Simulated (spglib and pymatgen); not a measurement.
Space group Im-3 (No. 204); a = b = c = 8.5186 Å, α = β = γ = 90.00°

| atom | site | symmetry | x | y | z |
|---|---|---|---|---|---|
| As | 24g | m.. | 0.0000 | 0.3479 | 0.1451 |
| Ir | 8c | .-3. | 0.2500 | 0.2500 | 0.2500 |

The cell is strained by -3 % along [111]; perpendicular directions and fractional coordinates are kept.

Problem. Which space group has the crystal after this change?

Solution. Trigonal, point group -3 (order 6, from 24), Pearson symbol hR16. Geometry alone; nothing is said of energy. Sites in one of the equivalent settings:

Space group R-3, hexagonal axes (No. 148); a = b = 12.0472 Å, c = 7.1560 Å, α = β = 90.00°, γ = 120.00°

```csv
atom,site,symmetry,x,y,z
As,18f,1,0.0192,0.1835,0.3287
As,18f,1,0.2127,0.2803,0.1352
Ir,3b,-3.,0.0000,0.0000,0.5000
Ir,9d,-1,0.5000,0.5000,0.5000
```

Structure: Materials Project mp-540912, relaxed with DFT. (spglib and pymatgen; tolerance 0.01 Å.)
